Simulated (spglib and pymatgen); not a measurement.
Space group P2₁/m (No. 11); a = 7.718 Å, b = 6.230 Å, c = 8.890 Å, α = γ = 90.00°, β = 111.62°

| atom | site | symmetry | x | y | z |
|---|---|---|---|---|---|
| Sr | 2e | m | 0.3267 | 0.2500 | 0.4088 |
| Sr | 2e | m | 0.7355 | 0.2500 | 0.2486 |
| V | 2a | -1 | 0.0000 | 0.0000 | 0.0000 |
| V | 2e | m | 0.0382 | 0.7500 | 0.3406 |
| V | 2e | m | 0.4422 | 0.7500 | 0.1776 |
| H | 2e | m | 0.2820 | 0.2500 | 0.0343 |
| O | 4f | 1 | 0.0152 | 0.0100 | 0.7790 |
| O | 4f | 1 | 0.4903 | 0.0259 | 0.6988 |
| O | 2e | m | 0.1933 | 0.7500 | 0.0583 |
| O | 2e | m | 0.2696 | 0.7500 | 0.4575 |
| O | 2e | m | 0.1806 | 0.2500 | 0.0801 |
| O | 2e | m | 0.0797 | 0.2500 | 0.5310 |
| O | 2e | m | 0.5457 | 0.7500 | 0.0371 |

List all atoms of the conventional cell.

30 atoms, in fractional coordinates:

| atom | x | y | z |
|---|---|---|---|
| Sr | 0.3267 | 0.2500 | 0.4088 |
| Sr | 0.6733 | 0.7500 | 0.5912 |
| Sr | 0.2645 | 0.7500 | 0.7514 |
| Sr | 0.7355 | 0.2500 | 0.2486 |
| V | 0.0000 | 0.0000 | 0.0000 |
| V | 0.0000 | 0.5000 | 0.0000 |
| V | 0.0382 | 0.7500 | 0.3406 |
| V | 0.9618 | 0.2500 | 0.6594 |
| V | 0.4422 | 0.7500 | 0.1776 |
| V | 0.5578 | 0.2500 | 0.8224 |
| H | 0.2820 | 0.2500 | 0.0343 |
| H | 0.7180 | 0.7500 | 0.9657 |
| O | 0.0152 | 0.0100 | 0.7790 |
| O | 0.0152 | 0.4900 | 0.7790 |
| O | 0.9848 | 0.5100 | 0.2210 |
| O | 0.9848 | 0.9900 | 0.2210 |
| O | 0.4903 | 0.0259 | 0.6988 |
| O | 0.4903 | 0.4741 | 0.6988 |
| O | 0.5097 | 0.5259 | 0.3012 |
| O | 0.5097 | 0.9741 | 0.3012 |
| O | 0.1933 | 0.7500 | 0.0583 |
| O | 0.8067 | 0.2500 | 0.9417 |
| O | 0.2696 | 0.7500 | 0.4575 |
| O | 0.7304 | 0.2500 | 0.5425 |
| O | 0.1806 | 0.2500 | 0.0801 |
| O | 0.8194 | 0.7500 | 0.9199 |
| O | 0.0797 | 0.2500 | 0.5310 |
| O | 0.9203 | 0.7500 | 0.4690 |
| O | 0.4543 | 0.2500 | 0.9629 |
| O | 0.5457 | 0.7500 | 0.0371 |

Coordinates from mp-1192478 of the Materials Project (computed, not measured). By spglib and pymatgen, symprec 0.01 Å.
